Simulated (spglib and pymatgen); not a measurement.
Simulated powder pattern, Co Kα, λ = 1.79026 Å (kinematic, ideal powder, no thermal factors, no anomalous dispersion; the 14 strongest lines at most, above 1 %, up to 2θ = 90°):

| 2θ (°) | I/Imax (%) |
|---|---|
| 15.64 | 9.2 |
| 36.62 | 3.6 |
| 45.25 | 27 |
| 48.17 | 100 |
| 52.75 | 22 |
| 55.37 | 3.6 |
| 56.22 | 15 |
| 62.79 | 4.5 |
| 65.92 | 3.4 |
| 68.23 | 6.5 |
| 71.98 | 2.4 |
| 74.20 | 2.5 |
| 83.57 | 29 |
| 85.70 | 5.9 |

To which candidate does the pattern belong?
A) TiFeO3, P-1 (No. 2), a = 5.1308 Å, b = 5.1394 Å, c = 5.5542 Å, α = 91.59°, β = 115.58°, γ = 119.41°
B) BaTiO3, C222₁ (No. 20), a = 5.7768 Å, b = 9.9505 Å, c = 14.0190 Å, α = β = γ = 90.00°
C) Ti4Cu2O, Fd-3m, origin choice 1 (No. 227), a = b = c = 11.3984 Å, α = β = γ = 90.00°
D) Ti(SeO3)2, P2₁/c (No. 14), a = 4.7643 Å, b = 8.3411 Å, c = 6.7997 Å, α = γ = 90.00°, β = 110.73°

C, Ti4Cu2O, Fd-3m, origin choice 1 (No. 227), a = b = c = 11.3984 Å, α = β = γ = 90.00°

Other candidates: TiFeO3, DFT-relaxed, Materials Project mp-1277107; Ti(SeO3)2, DFT-relaxed, Materials Project mp-29260; BaTiO3, DFT-relaxed, Materials Project mp-558125.

Structure: Materials Project mp-22432, relaxed with DFT. (spglib and pymatgen; tolerance 0.01 Å.)
